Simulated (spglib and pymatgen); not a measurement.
Simulated powder pattern, Cu Kα, λ = 1.54184 Å (kinematic, ideal powder, no thermal factors, no anomalous dispersion; the 14 strongest lines at most, above 1 %, up to 2θ = 90°):

```json
[
 {"2θ (°)": "14.30", "I/Imax (%)": "22"},
 {"2θ (°)": "16.52", "I/Imax (%)": "9.7"},
 {"2θ (°)": "23.45", "I/Imax (%)": "41"},
 {"2θ (°)": "26.26", "I/Imax (%)": "100"},
 {"2θ (°)": "31.19", "I/Imax (%)": "52"},
 {"2θ (°)": "37.48", "I/Imax (%)": "11"},
 {"2θ (°)": "41.21", "I/Imax (%)": "19"},
 {"2θ (°)": "42.98", "I/Imax (%)": "36"},
 {"2θ (°)": "43.84", "I/Imax (%)": "15"},
 {"2θ (°)": "46.34", "I/Imax (%)": "11"},
 {"2θ (°)": "52.57", "I/Imax (%)": "17"},
 {"2θ (°)": "54.78", "I/Imax (%)": "11"},
 {"2θ (°)": "55.50", "I/Imax (%)": "15"},
 {"2θ (°)": "63.73", "I/Imax (%)": "11"}
]
```

Question: To which candidate does the pattern belong?
A) Cs3Bi7Se12, Cm (No. 8), a = 27.7849 Å, b = 4.2842 Å, c = 13.4175 Å, α = γ = 90.00°, β = 107.11°
B) Cs2Bi4Se7, P2₁/m (No. 11), a = 13.4135 Å, b = 4.2440 Å, c = 15.5595 Å, α = γ = 90.00°, β = 94.71°
C) CsBi2Br7, P-1 (No. 2), a = 7.6731 Å, b = 9.7598 Å, c = 10.6923 Å, α = 76.01°, β = 83.64°, γ = 76.33°
D) Cs3BiSe3, P2₁3 (No. 198), a = b = c = 10.7308 Å, α = β = γ = 90.00°

Answer: D, Cs3BiSe3, P2₁3 (No. 198), a = b = c = 10.7308 Å, α = β = γ = 90.00°

Other candidates: Cs2Bi4Se7, DFT-relaxed, Materials Project mp-1229208; Cs3Bi7Se12, DFT-relaxed, Materials Project mp-650619; CsBi2Br7, DFT-relaxed, Materials Project mp-1105273.

Structure: Materials Project mp-581738, relaxed with DFT. (spglib and pymatgen; tolerance 0.01 Å.)
